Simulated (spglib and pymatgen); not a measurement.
CaIr₂ structure problem

```
CaIr2
1.0
    0.00000     3.77116     3.77116
    3.77116     0.00000     3.77116
    3.77116     3.77116     0.00000
Ca Ir
2 4
Direct
  0.75000   0.75000   0.75000
  0.50000   0.50000   0.50000
  0.12500   0.12500   0.12500
  0.62500   0.12500   0.12500
  0.12500   0.12500   0.62500
  0.12500   0.62500   0.12500
```

Compute the reciprocal basis b1, b2, b3 (a_i·b_j = 2π δ_ij).

rows in 1/Å:
```
-0.8331   0.8331   0.8331
 0.8331  -0.8331   0.8331
 0.8331   0.8331  -0.8331
```

Zone volume 2.313 Å⁻³.

How many irreducible k-points remain of a Γ-centred 8×8×8 mesh, with time reversal?

29 of 512.

Give a standard band path and its points in this reciprocal basis.

Several could match; the one computed here: the path of Hinuma et al. (seekpath, lattice type cF2): Γ–X, X–U, K–Γ, Γ–L, L–W, W–X.

```csv
point,k1,k2,k3
Γ,0.0000,0.0000,0.0000
X,0.5000,0.0000,0.5000
U,0.6250,0.2500,0.6250
K,0.3750,0.3750,0.7500
L,0.5000,0.5000,0.5000
W,0.5000,0.2500,0.7500
```

Coordinates from mp-570436 of the Materials Project (computed, not measured). By spglib and pymatgen, symprec 0.01 Å.
